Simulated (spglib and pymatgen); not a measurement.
## NaHgPO4: a form to analyse

Space group Cmcm (No. 63); a = 5.9805 Å, b = 9.5773 Å, c = 6.5472 Å, α = 90.00°, β = 90.00°, γ = 90.00°

```
atom  site  symmetry       x       y       z
----  ----  --------  ------  ------  ------
Na      4b     2/m..  0.0000  0.5000  0.0000
Hg      4c       m2m  0.0000  0.1881  0.2500
P       4c       m2m  0.0000  0.1392  0.7500
O       8g       ..m  0.2873  0.4526  0.2500
O       8f       m..  0.0000  0.2454  0.5655
```

**Question.** List the strongest reflections for Fe Kα radiation (λ = 1.93735 Å).

**Answer.** Simulated powder pattern, Fe Kα, λ = 1.93735 Å (kinematic, ideal powder, no thermal factors, no anomalous dispersion; the 30 strongest lines at most, above 1 %, up to 2θ = 90°):

```tsv
2θ (°)	I/Imax (%)	hkl
22.02	29	(110)
23.34	32	(020)
27.96	100	(111)
29.03	17	(021)
34.42	36	(002)
37.80	40	(200)
40.24	54	(130)
41.24	30	(112)
42.01	13	(022)
43.98	12	(131)
44.90	24	(220)
48.36	19	(221)
51.03	25	(041)
52.05	12	(202)
53.97	29	(132)
57.78	22	(222)
57.79	26	(113)
62.38	15	(311)
65.23	14	(241)
68.32	7.1	(133)
69.90	13	(330)
72.57	7.5	(004)
73.82	8.9	(043)
74.88	14	(152)
80.30	12	(332)
83.49	10	(313)
84.86	7.1	(204)
86.06	8.0	(243)
86.39	14	(134)
89.44	9.0	(261)
```

Coordinates from mp-8153 of the Materials Project (computed, not measured). Analysis: spglib and pymatgen, 0.01 Å.
